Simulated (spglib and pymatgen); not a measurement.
Space group I-4 (No. 82); a = b = 4.8987 Å, c = 7.4150 Å, α = β = γ = 90.00°

```tsv
atom	site	symmetry	x	y	z
Ga	2a	-4..	0.0000	0.0000	0.0000
P	2d	-4..	0.5000	0.0000	0.2500
O	8g	1	0.3626	0.2201	0.3650
```

Task: Generate every atomic position in the conventional cell.

Result: 12 atoms, in fractional coordinates:

| atom | x | y | z |
|---|---|---|---|
| Ga | 0.0000 | 0.0000 | 0.0000 |
| Ga | 0.5000 | 0.5000 | 0.5000 |
| P | 0.0000 | 0.5000 | 0.7500 |
| P | 0.5000 | 0.0000 | 0.2500 |
| O | 0.1374 | 0.2799 | 0.8650 |
| O | 0.2201 | 0.6374 | 0.6350 |
| O | 0.2799 | 0.8626 | 0.1350 |
| O | 0.3626 | 0.2201 | 0.3650 |
| O | 0.6374 | 0.7799 | 0.3650 |
| O | 0.7201 | 0.1374 | 0.1350 |
| O | 0.7799 | 0.3626 | 0.6350 |
| O | 0.8626 | 0.7201 | 0.8650 |

Structure: Materials Project mp-677335, relaxed with DFT. (spglib and pymatgen; tolerance 0.01 Å.)
